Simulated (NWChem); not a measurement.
A series in which one site is exchanged, each optimised at PBE0/def2-SVP with NWChem, gas phase unless a solvent is named. This build's default masses of Se (78.918 u) and Br (79.917 u) are each other's, which moves their modes by up to 0.6 %.

A: FC1(Cl)CC1 (C₃H₄ClF; site = F)
B: C1(Cl)(CC1)Cl (C₃H₄Cl₂; site = Cl)
C: ClC1(Br)CC1 (C3H4BrCl; site = Br)
D: ClC1CC1 (C3H5Cl; site = H)

```
quantity                                                A     B     C  D
---------------------------------------------------  ----  ----  ----  -
dipole (D), PBE0/def2-SVP                            2.03  2.02  1.99  ?
orbital gap (eV), PBE0/def2-SVP                      8.88  8.54  7.41  ?
static polarisability, PBE0/def2-SVPD (bohr³)        49.4  62.2  69.7  ?
lowest singlet excitation, PBE0/def2-SVPD, TDA (eV)  6.84  6.45  5.60  ?
```

Complete the blanks.


- dipole (D), PBE0/def2-SVP, D: 1.79
- orbital gap (eV), PBE0/def2-SVP, D: 8.94
- static polarisability, PBE0/def2-SVPD (bohr³), D: 48.9
- lowest singlet excitation, PBE0/def2-SVPD, TDA (eV), D: 6.90
